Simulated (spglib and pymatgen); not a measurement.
```
CELL_PARAMETERS angstrom
     -4.60871     4.66867     4.84431
      4.60871    -4.66867     4.84431
      4.60871     4.66867    -4.84431
ATOMIC_POSITIONS crystal
  Lu 0.44621 0.23077 0.21544
  Lu 0.55379 0.76923 0.78456
  Lu 0.01533 0.23077 0.78456
  Lu 0.98467 0.76923 0.21544
  Lu 0.18750 0.28982 0.47732
  Lu 0.81250 0.71018 0.52268
  Lu 0.81250 0.28982 0.10232
  Lu 0.18750 0.71018 0.89768
  Lu 0.31606 0.61588 0.29982
  Lu 0.68394 0.38412 0.70018
  Lu 0.31606 0.01624 0.70018
  Lu 0.68394 0.98376 0.29982
  In 0.50000 0.50000 0.00000
  In 0.00000 0.00000 0.00000
  Co 0.38039 0.00000 0.38039
  Co 0.61961 0.00000 0.61961
  Co 0.11258 0.61258 0.50000
  Co 0.88742 0.38742 0.50000
```

Task: Compute the reciprocal basis b1, b2, b3 (a_i·b_j = 2π δ_ij).

Result: rows in 1/Å:
```
0.0000  0.6729  0.6485
0.6817  0.0000  0.6485
0.6817  0.6729  0.0000
```

Zone volume 0.5949 Å⁻³.

Task: Reduce the Γ-centred 5×5×5 Monkhorst–Pack mesh by symmetry and time reversal: how many points are left?

Result: 27 of 125.

The structure is the DFT-relaxed one (GGA, GGA+U or r2SCAN) of Materials Project entry mp-1210681. (spglib and pymatgen; tolerance 0.01 Å.)
